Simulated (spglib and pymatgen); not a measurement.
An unreduced description of a crystal follows.

```yaml
crystal:
  lattice:
    - [-6.86266, 10.41190, 7.31703]
    - [6.34999, -12.43338, -3.75918]
    - [2.02638, 8.19488, 7.33824]
  atoms:
    - { symbol: Ge, position: [0.34128, 0.29671, 0.65906] }
    - { symbol: Ge, position: [0.03008, 0.13271, 0.13426] }
    - { symbol: Ge, position: [0.11408, 0.56951, 0.61346] }
    - { symbol: Ge, position: [0.13088, 0.73351, 0.43266] }
    - { symbol: Ge, position: [0.45228, 0.90771, 0.93706] }
    - { symbol: Ge, position: [0.42528, 0.73351, 0.13826] }
    - { symbol: Ge, position: [0.32448, 0.13271, 0.83986] }
    - { symbol: Ge, position: [0.00308, 0.95851, 0.33546] }
    - { symbol: Lu, position: [0.70398, 0.84981, 0.74326] }
    - { symbol: Lu, position: [0.75188, 0.70731, 0.83786] }
    - { symbol: Lu, position: [0.08478, 0.84981, 0.36246] }
    - { symbol: Lu, position: [0.70348, 0.15891, 0.43466] }
    - { symbol: Lu, position: [0.75138, 0.01641, 0.52926] }
    - { symbol: Lu, position: [0.86268, 0.31811, 0.11626] }
    - { symbol: Lu, position: [0.59268, 0.54811, 0.15626] }
    - { symbol: Lu, position: [0.37058, 0.01641, 0.91006] }
    - { symbol: Ni, position: [0.00578, 0.46121, 0.83006] }
    - { symbol: Ni, position: [0.51968, 0.24241, 0.53496] }
    - { symbol: Ni, position: [0.93568, 0.62381, 0.73756] }
    - { symbol: Ni, position: [0.40108, 0.62381, 0.27216] }
    - { symbol: Ni, position: [0.44958, 0.40501, 0.44246] }
    - { symbol: Ni, position: [0.05428, 0.24241, 0.00036] }
    - { symbol: Ni, position: [0.22768, 0.43311, 0.63626] }
    - { symbol: Ni, position: [0.72768, 0.43311, 0.13626] }
```

Q: Determine the space group and list the independent atoms.

A: Orthorhombic, point group mmm, Pearson symbol oS48; the primitive cell holds 24 atoms. Sites, in one of the equivalent choices of origin:

Space group Cmcm (No. 63); a = 4.124 Å, b = 21.987 Å, c = 9.161 Å, α = β = γ = 90.00°

```csv
atom,site,symmetry,x,y,z
Lu,4c,m2m,0.0000,0.1150,0.7500
Lu,8f,m..,0.0000,0.5833,0.0596
Lu,4c,m2m,0.0000,0.7258,0.2500
Ni,4c,m2m,0.0000,0.0281,0.2500
Ni,8f,m..,0.0000,0.1907,0.0173
Ni,4a,2/m..,0.0000,0.0000,0.0000
Ge,4c,m2m,0.0000,0.4746,0.2500
Ge,4c,m2m,0.0000,0.1364,0.2500
Ge,8f,m..,0.0000,0.3004,0.1028
```

The structure is the DFT-relaxed one (GGA, GGA+U or r2SCAN) of Materials Project entry mp-568851. Worked out with spglib and pymatgen to 0.01 Å.
